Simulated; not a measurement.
# Stack of 1T-CrSSe under Nb2NCl2 MXene, shifted by a third of the diagonal in a perpendicular field, part 3 of 4

Aim: how the stack of 1T-CrSSe under Nb2NCl2 MXene, shifted by a third of the diagonal screens a field along its normal, and what the field does to its bands. A positive field points along +c.

Plane-wave DFT, PBE-D3(BJ), built-in PAW (the session's first sound run).

So far. Step 5 (Atoms held, field -0.1 V/Å): The dipole is 0.00621 e·Å, -0.0705 e·Å from its value without field. Step 6 (Single point, field 0.2 V/Å): The dipole is 0.218 e·Å, 0.141 e·Å from its value without field.

**7. Single point, field -0.2 V/Å**

input.yaml reads:

```yaml
crystal:
  lattice:
    - [3.3473145927, 0.0, 0.0]
    - [-1.6736572963, 2.8988594717, 0.0]
    - [0.0, 0.0, 29.2743644773]
  atoms:
    - { symbol: Se, position: [0.6666666667, 0.3333333333, 0.3074362214], spin: -0.16 }
    - { symbol: Cr, position: [0.0, 0.0, 0.3622309287], spin: 2.22 }
    - { symbol: S, position: [0.3333333333, 0.6666666667, 0.4052391546], spin: -0.09 }
    - { symbol: Cl, position: [0.6666666667, 0.3333333333, 0.5040224522] }
    - { symbol: Nb, position: [0.0, 0.0, 0.5631286001] }
    - { symbol: "N", position: [0.3333333333, 0.6666666667, 0.5988733338] }
    - { symbol: Nb, position: [0.6666666667, 0.3333333333, 0.6312078367] }
    - { symbol: Cl, position: [0.0, 0.0, 0.6925637786] }
magnetization:
  spin_polarized: true
kpoints:
  mp_grid: { grid: [18, 18, 1] }
  band_path:
    path: [[0, 0, 0], [0.5, 0, 0], [0.33333333, 0.33333333, 0], [0, 0, 0]]
    npoints: 16
hamiltonian:
  xc: pbe
  dispersion: d3bj
scf:
  occupations: { method: fermi_dirac, width: 0.02585 }
  convergence: { dr2_threshold: 1.0e-10 }
efield:
  axis: 3
  dipole_correction: true
  ramp_position: 0.9563
  ramp_width: 0.0813
  amplitude: -0.2
output:
  write_potential: true
  write_density: true
  volumetric_format: npy
```

On the command line:

```console
$ dft run input.yaml --threads 4 --pin off --max-ram 12288MiB --backend cpu --events-out ev --progress --plain --runs-dir out
```

Numbers of over 12 decimals in the logs are rounded to 6 here.

Log:

```text
[...]
Crystal: 8 atoms, lattice volume = 284.061 Å³
Basis set: ecut = 420 eV, 5593 PW (Γ)
Bands: 51, of which v1, the nominal top of the filled ones, is band 41 counted from 1 (40 counted from 0)
Symmetry: 6 space group operations
k-points: 37 of 324 (time reversal used)
[...]
Starting moments: Σ|m| = 2.47 μB on 3 of 8 sites
[...]
k-point 0 ↑: bands = [... 37 lower, 1.9152, 1.9152, 2.8076, 3.1503, 3.4372, 3.9643, 3.9643, 4.2481, ... 6 higher]
  k-point 1 ↑: bands = [... 37 lower, 1.8731, 1.8758, 2.7368, 3.1720, 3.4441, 3.8826, 3.9660, 4.2531, ... 6 higher]
  k-point 2 ↑: bands = [... 37 lower, 1.7755, 1.8315, 2.5706, 3.1253, 3.4471, 3.7377, 3.9522, 4.2698, ... 6 higher]
  k-point 36 ↓: bands = [... 37 lower, 1.7455, 1.7717, 1.9966, 4.8663, 4.9416, 4.9672, 5.0517, 5.1600, ... 6 higher]
[key lines of the parts left out:]
SCF converged after 18 iterations
Magnetization: 2.2121 μB (41.6060 up, 39.3940 down)
Free energy (F): -21406.019320 eV
Fermi energy:    3.167236 eV
Dipole field:    D = -0.040920 V/Å  (p = -0.064237 e·Å, saw-weighted, corrected)
```

Wall time 78 s (4 threads of Arm Neoverse V1, shared host); peak memory 1.5 GiB.

The dipole is -0.0642 e·Å, -0.141 e·Å from its value without field.

**8. Atoms held, field 0.35 V/Å**

Edit input.yaml of step 7 so:

```diff
@@ -30,6 +30,8 @@
   dipole_correction: true
-  ramp_position: 0.9563
-  ramp_width: 0.0813
-  amplitude: -0.2
+  ramp_position: 0.9363
+  ramp_width: 0.1213
+  amplitude: 0.35
 output:
+  dos: { projected: true, e_range: [-6, 5] }
+  bader: true
   write_potential: true
@@ -37 +39,2 @@
   volumetric_format: npy
+  elf: true
```

Log:

```text
[...]
Crystal: 8 atoms, lattice volume = 284.061 Å³
Basis set: ecut = 420 eV, 5593 PW (Γ)
Bands: 51, of which v1, the nominal top of the filled ones, is band 41 counted from 1 (40 counted from 0)
Symmetry: 6 space group operations
k-points: 37 of 324 (time reversal used)
[...]
Starting moments: Σ|m| = 2.47 μB on 3 of 8 sites
[...]
0     Se     -0.5256     0.0008    -0.1776
     1     Cr      1.1913     0.0019     2.4715
     2      S     -0.7395     0.0012    -0.0409
     3     Cl     -0.6184     0.0005    -0.0006
     4     Nb      1.4614     0.0012    -0.0046
     5      N     -1.6429     0.0010    -0.0017
     6     Nb      1.5050     0.0006    -0.0094
     7     Cl     -0.6313     0.0003    -0.0014
  estimated error of the sums over rays = 1.1e-3 e
[key lines of the parts left out:]
SCF converged after 19 iterations
Magnetization: 2.2354 μB (41.6177 up, 39.3823 down)
Free energy (F): -21406.090568 eV
Fermi energy:    3.117867 eV
Dipole field:    D = 0.206021 V/Å  (p = 0.323415 e·Å, saw-weighted, corrected)
```

It took 95 s on 4 threads; peak memory 1.5 GiB.

The dipole is 0.323 e·Å, 0.247 e·Å from its value without field.

**9. Response, atoms held**

This step: plane-wave DFT, PBE-D3(BJ), built-in PAW; response to a field along the normal, atoms held.

The dipoles give the slope, and the difference of two potentials shows where the field is screened.

This step gave:

```
equivalent conductor thickness p/(ε₀AE) : 13.14 Å
distance between the outer atoms        : 11.27 Å
```

The dipole of the cell by applied field:

| applied field (V/Å) | dipole of the cell (e·Å) |
| --- | --- |
| -0.200 | -0.0642 |
| -0.100 | 0.00621 |
| 0.000 | 0.0767 |
| 0.100 | 0.147 |
| 0.200 | 0.218 |
| 0.350 | 0.323 |

Table of total moment by applied field:

```csv
applied field (V/Å),total moment (μB)
-0.200,2.21
-0.100,2.22
0.000,2.22
0.100,2.23
0.200,2.23
0.350,2.24
```

Local field over the applied field, running mean. From the potentials at -0.1 and 0.1 V/Å; running mean over 2.5 Å. Table of local field over applied field by z:

z (Å), local field over applied field and a bar from the least value:
```
        5      0.995 ##############################
        6      0.962 #############################
        7      0.786 ########################
        8      0.446 #############
        9      0.127 ####
       10      0.019 #
       11      0.010 
       12      0.003 
       13      0.001 
       14      0.001 
       15     -0.001 
       16     -0.005 
       17     -0.004 
       18      0.040 #
       19      0.086 ###
       20      0.184 ######
       21      0.455 ##############
       22      0.793 ########################
       23      0.968 #############################
       24      0.997 ##############################
       25      1.000 ##############################
```

The induced electron density oscillates, so the rows of the table below give means over windows of 1 Å about each position, cut where the curve ends. Its maxima inside the range that stand out by 2 % of the span (Å: e/Å³ per V/Å): 7.9: 0.00357, 10.7: 7.2e-4, 11.3: 1.8e-4, 16.1: 1.5e-4, 17.0: 4.0e-4, 18.0: -2.2e-4, 19.5: 8.5e-4. Its minima: 10.1: -0.00107, 11.0: -1.0e-4, 15.5: -5.3e-5, 16.5: -1.3e-4, 17.7: -5.1e-4, 18.6: -0.00111, 21.1: -0.00379.

Electrons, planar mean, per unit field. Induced electron density against z; means over each step:

| z (Å) | induced electron density (e/Å³ per V/Å) |
| --- | --- |
| 5 | 2.5e-5 |
| 6 | 2.2e-4 |
| 7 | 0.00137 |
| 8 | 0.00299 |
| 9 | 0.00103 |
| 10 | -3.6e-4 |
| 11 | 2.3e-4 |
| 12 | 1.4e-5 |
| 13 | -1.8e-5 |
| 14 | 2.1e-5 |
| 15 | -1.5e-6 |
| 16 | 1.9e-5 |
| 17 | 8.4e-5 |
| 18 | -5.1e-4 |
| 19 | -2.0e-4 |
| 20 | -3.0e-4 |
| 21 | -0.00307 |
| 22 | -0.00136 |
| 23 | -1.7e-4 |
| 24 | -1.7e-5 |
| 25 | -2.1e-6 |

By hand: between -0.1 and 0.1 V/Å the dipole changes by 0.1409 e·Å, a slope of 0.7046 e·Å²/V. A perfect conductor of thickness t has p = ε₀AEt, so t = 180.95 × 0.7046 / 9.703 = 13.14 Å (e/ε₀ = 180.95 V·Å, A in Å²).

The induced dipole is that of a conductor 13.14 Å thick.

**10. Relaxing in the field, field 0.1 V/Å**

This step: plane-wave DFT, PBE-D3(BJ), built-in PAW.

Now the atoms may follow the field. A weak field makes forces of meV/Å to tens of meV/Å, so the force tolerance is set well below the usual one.

input.yaml, the sections that differ from step 8:

```yaml
kpoints:
  mp_grid: { grid: [12, 12, 1] }
efield:
  axis: 3
  dipole_correction: true
  ramp_position: 0.9563
  ramp_width: 0.0813
  amplitude: 0.1
relax:
  f_tol: 0.001
  max_steps: 60
output:
  write_potential: true
  write_density: true
  volumetric_format: npy
# crystal, magnetization, hamiltonian, scf: as in step 8
```

Log:

```text
[...]
Crystal: 8 atoms, lattice volume = 284.061 Å³
Basis set: ecut = 420 eV, 5593 PW (Γ), exchange–correlation on 48×48×400 points (8 copies of the dense FFT grid, shifted against one another)
Bands: 51, of which v1, the nominal top of the filled ones, is band 41 counted from 1 (40 counted from 0)
Symmetry: 6 space group operations
k-points: 19 of 144 (time reversal used)
[...]
Starting moments: Σ|m| = 2.47 μB on 3 of 8 sites
[...]
SCF iter   1: F=—  HF=-21410.190362 eV  |F-HF|=—  |Δ(HF+E_count)|=         —  Δρ=4.01e-2 (↑4.01e-2 ↓3.84e-2)  dr2=2.64e1  dr2_m=4.71e-2  M=1.711 μB ∫|m|=2.252 μB  β_m=1.00  ethr=3.10e-3  p=0.072 e·Å  D=4.60e-2 V/Å  ΔV_dip=-1.35 eV  dr2_dipole=6.74e-1  V_vac-E_F(+/−)=5.81/4.53 eV  ⟨swp⟩=10.1  Hψ=9284  notcnv=0
[...]
SCF iter  19: F=-21406.036360 eV  HF=-21406.036360 eV  |F-HF|=3.20e-9  |Δ(HF+E_count)|=   1.18e-8  Δρ=1.16e-7 (↑1.01e-7 ↓1.16e-7)  dr2=5.09e-11  dr2_m=1.07e-11  M=2.184 μB ∫|m|=2.958 μB  ethr=1.00e-12  p=0.148 e·Å  D=9.42e-2 V/Å  ΔV_dip=-2.76 eV  dr2_dipole=4.48e-12  V_vac-E_F(+/−)=4.69/4.82 eV  ⟨swp⟩=5.8  Hψ=10286  notcnv=0
SCF 1 converged in 19 iterations: F = -21406.036360 eV  dr2 = 5.09e-11
[...]
relax step   1: F+E_penalty+E_count = -21406.03636013 eV  Δ(F+E_penalty+E_count) = +0.000e0 eV  max|allowed force component| = 9.434e-2 eV/Å  Δτ_max = 0.0000 Å  (19 SCF iters, accepted)
[...]
SCF iter  11: F=-21406.036699 eV  HF=-21406.036699 eV  |F-HF|=2.62e-10  |Δ(HF+E_count)|=   1.17e-9  Δρ=5.36e-8 (↑5.36e-8 ↓4.10e-8)  dr2=3.43e-11  dr2_m=8.63e-13  M=2.192 μB ∫|m|=2.957 μB  ethr=1.00e-12  p=0.149 e·Å  D=9.50e-2 V/Å  ΔV_dip=-2.78 eV  dr2_dipole=5.95e-12  V_vac-E_F(+/−)=4.67/4.82 eV  ⟨swp⟩=6.0  Hψ=9514  notcnv=0
SCF 2 converged in 11 iterations: F = -21406.036699 eV  dr2 = 3.43e-11
relax step   2: F+E_penalty+E_count = -21406.03669934 eV  Δ(F+E_penalty+E_count) = -3.392e-4 eV  max|allowed force component| = 3.790e-2 eV/Å  Δτ_max = 0.0066 Å  (11 SCF iters, accepted)
SCF iter   1: F=—  HF=-21406.037055 eV  |F-HF|=—  |Δ(HF+E_count)|=         —  Δρ=1.73e-4 (↑1.73e-4 ↓1.55e-4)  dr2=4.41e-4  dr2_m=2.99e-5  M=2.190 μB ∫|m|=2.956 μB  β_m=1.00  ethr=7.30e-6  p=0.149 e·Å  D=9.50e-2 V/Å  ΔV_dip=-2.78 eV  dr2_dipole=8.87e-5  V_vac-E_F(+/−)=4.67/4.82 eV  ⟨swp⟩=2.0  Hψ=3457  notcnv=0  defer=103
[...]
SCF iter  10: F=-21406.036739 eV  HF=-21406.036739 eV  |F-HF|=1.93e-10  |Δ(HF+E_count)|=   2.49e-9  Δρ=7.64e-8 (↑7.64e-8 ↓5.65e-8)  dr2=5.35e-11  dr2_m=2.78e-12  M=2.191 μB ∫|m|=2.957 μB  ethr=1.00e-12  p=0.149 e·Å  D=9.48e-2 V/Å  ΔV_dip=-2.78 eV  dr2_dipole=1.66e-11  V_vac-E_F(+/−)=4.67/4.82 eV  ⟨swp⟩=5.9  Hψ=9809  notcnv=0
SCF 3 converged in 10 iterations: F = -21406.036739 eV  dr2 = 5.35e-11
relax step   3: F+E_penalty+E_count = -21406.03673898 eV  Δ(F+E_penalty+E_count) = -3.964e-5 eV  max|allowed force component| = 1.683e-2 eV/Å  Δτ_max = 0.0041 Å  (10 SCF iters, accepted)
[...]
relax step   4: F+E_penalty+E_count = -21406.03675533 eV  Δ(F+E_penalty+E_count) = -1.636e-5 eV  max|allowed force component| = 1.462e-2 eV/Å  Δτ_max = 0.0050 Å  (12 SCF iters, accepted)
[...]
relax step   5: F+E_penalty+E_count = -21406.03679041 eV  Δ(F+E_penalty+E_count) = -3.507e-5 eV  max|allowed force component| = 1.012e-2 eV/Å  Δτ_max = 0.0017 Å  (11 SCF iters, accepted)
[...]
relax step   6: F+E_penalty+E_count = -21406.03680794 eV  Δ(F+E_penalty+E_count) = -1.753e-5 eV  max|allowed force component| = 7.366e-3 eV/Å  Δτ_max = 0.0047 Å  (11 SCF iters, accepted)
SCF iter   1: F=—  HF=-21406.037137 eV  |F-HF|=—  |Δ(HF+E_count)|=         —  Δρ=3.08e-5 (↑3.08e-5 ↓2.82e-5)  dr2=1.87e-5  dr2_m=4.24e-7  M=2.193 μB ∫|m|=2.957 μB  β_m=1.00  ethr=1.46e-7  p=0.148 e·Å  D=9.46e-2 V/Å  ΔV_dip=-2.77 eV  dr2_dipole=4.36e-8  V_vac-E_F(+/−)=4.68/4.82 eV  ⟨swp⟩=2.0  Hψ=3310  notcnv=0  defer=105
[...]
SCF iter  10: F=-21406.036813 eV  HF=-21406.036813 eV  |F-HF|=4.37e-11  |Δ(HF+E_count)|=  1.82e-11  Δρ=5.72e-8 (↑5.72e-8 ↓1.40e-8)  dr2=9.36e-11  dr2_m=2.07e-12  M=2.193 μB ∫|m|=2.957 μB  ethr=1.00e-12  p=0.148 e·Å  D=9.45e-2 V/Å  ΔV_dip=-2.77 eV  dr2_dipole=3.15e-11  V_vac-E_F(+/−)=4.68/4.82 eV  ⟨swp⟩=5.1  Hψ=8680  notcnv=0
SCF 7 converged in 10 iterations: F = -21406.036813 eV  dr2 = 9.36e-11
relax step   7: F+E_penalty+E_count = -21406.03681292 eV  Δ(F+E_penalty+E_count) = -4.981e-6 eV  max|allowed force component| = 4.518e-4 eV/Å  Δτ_max = 0.0011 Å  (10 SCF iters, accepted)
[...]
the band table was solved once a step of the walk had ended and its energy, with any forces and stress, was formed, with the checks that follow a solve (10388 applications of the Hamiltonian). They found nothing against the state; the energy, forces and stress were not computed again (output.eigenvalues in the input reference)
[...]
SCF converged after 10 iterations
Stability not checked: this state was not tested for a lower state beside it, because the mixer in use, unlike msr1, does not test its closes by its own steps (another_mixer; see scf.mixing.algorithm and scf.lower_state_search)
Magnetization: 2.1929 μB (41.5965 up, 39.4035 down)
Absolute magnetization: 2.9463 μB (∫|ρ↑−ρ↓|, with the PAW one-centre terms)
[...]
Per-site moments (μB) at R_I (Å): [(-0.168185, 1.036323), (2.222000, 0.951173), (-0.093503, 0.951173), (-0.00114647, 1.068739), (0.00351096, 0.909141), (8.353177267879766e-5, 0.887067), (-0.004478, 0.887067), (-0.000655991, 1.087610)]
Free energy (F): -21406.036813 eV
[...]
Internal energy: -21406.026895 eV  (E = F + TS)
E sigma→0 (E₀):  -21406.031854 eV
Entropy (-TS):   -0.009917 eV (-1.240 meV/atom)
Fermi energy:    3.143503 eV
Dipole field:    D = 0.094506 V/Å  (p = 0.148357 e·Å, saw-weighted, corrected)
Work function:   not extracted (applied field tilts the vacuum); planar V_es + V_field profile in the machine report
[...]
--- Forces (eV/Å), atoms counted from 1 ---
  atom   1  Se     0.00000000     0.00000000     0.00001275
  atom   2  Cr     0.00000000    -0.00000000     0.00010612
  atom   3  S      0.00000000    -0.00000000    -0.00000517
  atom   4  Cl    -0.00000000     0.00000000     0.00017255
  atom   5  Nb     0.00000000    -0.00000000    -0.00045177
  atom   6  N      0.00000000    -0.00000000    -0.00007883
  atom   7  Nb    -0.00000000     0.00000000     0.00031498
  atom   8  Cl     0.00000000    -0.00000000    -0.00007042
  max |Σ_I F_I| component: 2.12e-7 eV/Å
--- Band table (eV; the first three rows and the last of 38) ---
  k-point 0 ↑: bands = [... 37 lower, 1.9014, 1.9014, 2.7880, 3.0912, 3.4290, 3.9553, 3.9553, 4.2160, ... 6 higher]
  k-point 1 ↑: bands = [... 37 lower, 1.8091, 1.8175, 2.6406, 3.1023, 3.4446, 3.7938, 3.9538, 4.2282, ... 6 higher]
  k-point 2 ↑: bands = [... 37 lower, 1.6445, 1.8342, 2.4371, 2.9407, 3.4005, 3.6579, 3.8723, 4.2727, ... 6 higher]
  k-point 18 ↓: bands = [... 37 lower, 1.7275, 1.7832, 2.0013, 4.8368, 4.9215, 4.9410, 5.0285, 5.1275, ... 6 higher]
--- Relaxed structure (7 steps of the walk, 7 accepted, 0 SCFs on fresh bases) ---
  F+E_penalty+E_count = -21406.03681292 eV   max|allowed force component| = 4.518e-4 eV/Å
  atoms:
    - { symbol: Se, position: [0.666667, 0.333333, 0.307378] }
    - { symbol: Cr, position: [1.7331405575605027e-17, -9.252567715184798e-17, 0.362212] }
    - { symbol: S, position: [0.333333, 0.666667, 0.405180] }
    - { symbol: Cl, position: [0.666667, 0.333333, 0.503971] }
    - { symbol: Nb, position: [1.717130335147156e-17, -9.259740590622491e-17, 0.562918] }
    - { symbol: N, position: [0.333333, 0.666667, 0.599112] }
    - { symbol: Nb, position: [0.666667, 0.333333, 0.631332] }
    - { symbol: Cl, position: [1.7377894020511573e-17, -9.250484946963359e-17, 0.692601] }
```

It took 1.9 min on 4 threads; peak memory 0.97 GiB.

Relaxation path:

| step | energy less that of the first step (eV) | largest force component (eV/Å) |
| --- | --- | --- |
| 1 | 0.0000 | 0.0943 |
| 2 | -0.0003 | 0.0379 |
| 3 | -0.0004 | 0.0168 |
| 4 | -0.0004 | 0.0146 |
| 5 | -0.0004 | 0.0101 |
| 6 | -0.0004 | 0.0074 |
| 7 | -0.0005 | 0.0005 |

Forces are held to the 6 operations that the run works with; a distortion that breaks them can't arise in this run.

Final coordinates:

```xyz
8
Lattice="3.3473 0.0000 0.0000 -1.6737 2.8989 0.0000 0.0000 0.0000 29.2744" Properties=species:S:1:pos:R:3
Se    1.6737    0.9663    8.9983
Cr    0.0000    0.0000   10.6035
S     0.0000    1.9326   11.8614
Cl    1.6737    0.9663   14.7534
Nb    0.0000    0.0000   16.4791
N     0.0000    1.9326   17.5386
Nb    1.6737    0.9663   18.4818
Cl    0.0000    0.0000   20.2754
```

Numbers from this step:

| Property | Result |
| --- | --- |
| energy at zero smearing | -21406.0319 eV |
| total moment | 2.193 μB |
| site moments | -0.1682, 2.222, -0.09350, -0.001146, 0.003511, 8.35e-5, -0.004478, -6.56e-4 μB |
| dipole along the normal | 0.1484 e·Å |

The relaxation took 7 steps and lowered the energy by 4.5e-4 eV; the largest force on the free atoms ends at 4.5e-4 eV/Å.

The dipole is 0.148 e·Å, 0.0717 e·Å from its value without field.

**11. Relaxing in the field, field -0.1 V/Å**

The opposite sign, again from the field-free geometry; the difference of the two cancels what relaxes without a field.

Edit input.yaml of step 10 so:

```diff
@@ -29,3 +29,3 @@
   ramp_width: 0.0813
-  amplitude: 0.1
+  amplitude: -0.1
 relax:
```

Log:

```text
[...]
Crystal: 8 atoms, lattice volume = 284.061 Å³
Basis set: ecut = 420 eV, 5593 PW (Γ), exchange–correlation on 48×48×400 points (8 copies of the dense FFT grid, shifted against one another)
Bands: 51, of which v1, the nominal top of the filled ones, is band 41 counted from 1 (40 counted from 0)
Symmetry: 6 space group operations
[...]
- { symbol: S, position: [0.333333, 0.666667, 0.405189] }
    - { symbol: Cl, position: [0.666667, 0.333333, 0.503941] }
    - { symbol: Nb, position: [1.7104033468852455e-17, -9.26275440564815e-17, 0.562837] }
    - { symbol: N, position: [0.333333, 0.666667, 0.599182] }
    - { symbol: Nb, position: [0.666667, 0.333333, 0.631249] }
    - { symbol: Cl, position: [1.7471707921680023e-17, -9.246281910865344e-17, 0.692713] }
[key lines of the parts left out:]
SCF converged after 10 iterations
Magnetization: 2.1824 μB (41.5912 up, 39.4088 down)
Free energy (F): -21406.021365 eV
Fermi energy:    3.152186 eV
Dipole field:    D = 0.003897 V/Å  (p = 0.006118 e·Å, saw-weighted, corrected)
```

It took 2.3 min on 4 threads; peak memory 0.97 GiB; 8.9 min of CPU time.

The steps of the relaxation:

```
step  energy less that of the first step (eV)  largest force component (eV/Å)
   1                                   0.0000                          0.0809
   2                                  -0.0002                          0.0334
   3                                  -0.0003                          0.0270
   4                                  -0.0004                          0.0208
   5                                  -0.0004                          0.0545
   6                                  -0.0005                          0.0102
   7                                  -0.0005                          0.0048
   8                                  -0.0005                          0.0003
```

Relaxation step 5 was tried and not accepted.

Forces are held to the 6 operations that the run works with; a distortion that breaks them can't arise in this run.

The relaxed structure:

```xyz
8
Lattice="3.3473 0.0000 0.0000 -1.6737 2.8989 0.0000 0.0000 0.0000 29.2744" Properties=species:S:1:pos:R:3
Se    1.6737    0.9663    8.9985
Cr    0.0000    0.0000   10.6033
S     0.0000    1.9326   11.8617
Cl    1.6737    0.9663   14.7525
Nb    0.0000    0.0000   16.4767
N     0.0000    1.9326   17.5407
Nb    1.6737    0.9663   18.4794
Cl    0.0000    0.0000   20.2787
```

Numbers from this step:

```
energy at zero smearing : -21406.0164 eV
total moment            : 2.182 μB
site moments            : -0.1695, 2.216, -0.09394, -0.001147, 0.003604, 7.69e-5, -0.004685, -6.80e-4 μB
dipole along the normal : 0.006118 e·Å
```

The relaxation took 8 steps and lowered the energy by 4.9e-4 eV; the largest force on the free atoms ends at 3.3e-4 eV/Å.

The dipole is 0.00612 e·Å, -0.0706 e·Å from its value without field.

[end of part 3 of 4]

[Logs are printed without paths, hosts, clocks, repeated set-up lines and the standing remarks that a program may print on its own settings, such as how far it seeks lower states.]

[Hosts, paths, dates, database ids (printed as entryN), source tags and the programs' standing remarks are cut or masked in the printed files.]

[Maps of the electrostatic potential energy from the program leave out the sawtooth potential of an applied field or a dipole correction, so their vacuum need not be flat; planar profiles and work functions include it.]
